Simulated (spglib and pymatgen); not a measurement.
```cif
data_H16B6Na2
_chemical_formula_sum 'Na2 B6 H16'
_space_group_name_H-M_alt 'Pmmn :1'
_space_group_IT_number 59
_space_group_name_Hall 'P 2 2ab -1ab'
_cell_length_a 4.71389
_cell_length_b 8.43179
_cell_length_c 5.98412
_cell_angle_alpha 90.000
_cell_angle_beta 90.000
_cell_angle_gamma 90.000
loop_
_space_group_symop_operation_xyz
  'x, y, z'
  '-x, -y, z'
  'x+1/2, -y+1/2, -z'
  '-x+1/2, y+1/2, -z'
  '-x+1/2, -y+1/2, -z'
  'x+1/2, y+1/2, -z'
  '-x, y, z'
  'x, -y, z'
loop_
_atom_site_label
_atom_site_type_symbol
_atom_site_symmetry_multiplicity
_atom_site_Wyckoff_symbol
_atom_site_fract_x
_atom_site_fract_y
_atom_site_fract_z
_atom_site_occupancy
Na1 Na 2 a 0.00000 0.00000 0.05023 1
B1 B 2 b 0.00000 0.50000 0.48984 1
B2 B 4 e 0.00000 0.39438 0.23241 1
H1 H 4 e 0.00000 0.33460 0.42698 1
H2 H 4 f 0.28227 0.00000 0.40237 1
H3 H 8 g 0.21585 0.33723 0.15648 1
```

Question: How many optical modes are there at Γ, of which symmetry, and which show in IR and Raman spectra?

Answer: Point group mmm, 24 atoms in the primitive cell, 72 modes. Γ = 11Ag + 6B1g + 9B2g + 10B3g + 6Au + 11B1u + 10B2u + 9B3u. Acoustic: B1u + B2u + B3u. IR active: 10B1u + 9B2u + 8B3u. Raman active: 11Ag + 6B1g + 9B2g + 10B3g. Silent: 6Au. (Labels as in phonopy's character tables, standard setting.)

Question: State what symmetry allows for the dielectric, piezoelectric and elastic tensors.

Answer: 
- Point group: mmm
- Centre of inversion: yes
- Chiral (Sohncke) group: no
- Spontaneous polarisation: forbidden
- Dielectric tensor: 3 independent; non-zero ε11, ε22, ε33
- Piezoelectric tensor: all zero
- Elastic tensor: 9 independent; non-zero C11, C12, C13, C22, C23, C33, C44, C55, C66

(Cartesian frame: a along x, b in the xy plane; Voigt indices.)

Structure: Materials Project mp-1191970, relaxed with DFT. Worked out with spglib and pymatgen to 0.01 Å.
